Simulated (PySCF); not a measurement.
Gas-phase reaction: TaF5 + 3 OH + FO → TaOF3 + 3 HOF

Computed with PySCF (xtb for GFN2) and rigid-rotor harmonic-oscillator thermochemistry at 1 bar. † marks an energy on the PBE0/def2-TZVP geometry and frequencies; other levels use their own. MP2 and CCSD(T) freeze the core. Open shells (unrestricted): OH (multiplicity 2, electronic degeneracy 4), FO (multiplicity 2, electronic degeneracy 4); the rest are closed-shell singlets. GFN2 has no spin-polarisation term. Spin-orbit splitting is ignored; it lowers the true energy and changes the entropy of OH, FO. Ta: scalar-relativistic def2 core potential, no spin-orbit coupling. TaOF3: computed as isolated molecules; such fragments, hydroxides, amides, oligomers or adducts are transient or little studied in the gas. MP2 isn't extrapolated to the basis-set limit; its ΔH°(298 K) is -42.5 kJ in def2-SVP and -79.3 kJ in def2-TZVPP. CCSD(T) isn't extrapolated to the basis-set limit; its ΔH°(298 K) is 25.9 kJ in def2-SVP and 2.2 kJ in def2-TZVPP. The harmonic model lacks anharmonicity and excited electronic states, which grow with temperature; levels with a mode under 35 cm⁻¹ are left out. Soft modes under 120 cm⁻¹ make the harmonic entropy rough for TaF5. Warning, large T1 diagnostic: TaOF3 (CCSD(T)/def2-SVP†).

ΔH° and ΔS° at 298 K: BLYP/def2-TZVP† -49 kJ, -114 J/K; CCSD(T)/def2-SVP† 26 kJ, -114 J/K; GFN2-xTB -394 kJ, -110 J/K; HF/def2-TZVP† 465 kJ, -114 J/K; MP2/def2-SVP† -43 kJ, -114 J/K.

Problem. With the heat capacities included, give log10 K (1 bar) at 500, 800, 1000, 1400, 2000 K from BLYP/def2-TZVP†, CCSD(T)/def2-SVP†, GFN2-xTB, HF/def2-TZVP†, MP2/def2-SVP†.

Solution. 
| T (K) | BLYP/def2-TZVP† | CCSD(T)/def2-SVP† | GFN2-xTB | HF/def2-TZVP† | MP2/def2-SVP† |
|---|---|---|---|---|---|
| 500 | -1.1 | -8.9 | 35.3 | -54.8 | -1.7 |
| 800 | -3.3 | -8.2 | 19.5 | -36.9 | -3.7 |
| 1000 | -4.1 | -8.0 | 14.2 | -31.0 | -4.4 |
| 1400 | -5.1 | -7.9 | 8.2 | -24.2 | -5.3 |
| 2000 | -5.8 | -7.8 | 3.6 | -19.2 | -6.0 |
